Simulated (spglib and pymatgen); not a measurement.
This cell was written in a non-standard basis with a shifted origin.

```xyz
6
Lattice="4.0692 0.0000 7.0935 6.1038 -3.5240 0.0000 2.0346 3.5240 7.0935" Properties=species:S:1:pos:R:3 pbc="T T T"
Br     5.0582    -0.2605     5.1705
Eu     7.0928     0.9142    10.0666
Eu     7.0928    -1.4352     7.3678
H      5.0582    -2.6098     0.5805
H      9.1274    -0.2605     8.7172
H      5.0582     2.0888     9.7605
```

Question: Find the space group, the conventional cell and the occupied Wyckoff positions.

Answer: Trigonal, point group -3m, Pearson symbol hP6; the primitive cell holds 6 atoms. Sites, in one of the equivalent choices of origin:

Space group P-3m1 (No. 164); a = 4.0692 Å, b = 4.0692 Å, c = 7.0935 Å, α = 90.00°, β = 90.00°, γ = 120.00°

```tsv
atom	site	symmetry	x	y	z
Eu	2d	3m.	0.3333	0.6667	0.3098
H	2d	3m.	0.6667	0.3333	0.3529
H	1b	-3m.	0.0000	0.0000	0.5000
Br	1a	-3m.	0.0000	0.0000	0.0000
```

Structure: Materials Project mp-1018691, relaxed with DFT. Worked out with spglib and pymatgen to 0.01 Å.
